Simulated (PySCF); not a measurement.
Gas-phase reaction: SiI₄ + 2 H + SiI₂ ⇌ 2 SiHI₃

Energies from PySCF, thermal terms from the rigid-rotor harmonic-oscillator model, ideal gas at 1 bar. † marks an energy on the PBE0/def2-TZVP geometry and frequencies; other levels use their own. MP2 freezes the core. Open shells (unrestricted): H (multiplicity 2); the rest are closed-shell singlets. I: scalar-relativistic def2 core potential, no spin-orbit coupling. MP2 isn't extrapolated to the basis-set limit.

```
level               ΔH°(298 K), kJ
------------------  --------------
MP2/def2-SVP†                 -538
PBE/def2-SVP                     ?
PBE0/def2-SVP†                -555
r2SCAN/def2-TZVP†                ?
ωB97M-V/def2-TZVP†               ?
ωB97X-V/def2-TZVP†            -594
```

Task: Some entries are withheld; supply them.

Result: 
- PBE/def2-SVP, ΔH°(298 K), kJ: -534
- r2SCAN/def2-TZVP†, ΔH°(298 K), kJ: -575
- ωB97M-V/def2-TZVP†, ΔH°(298 K), kJ: -572
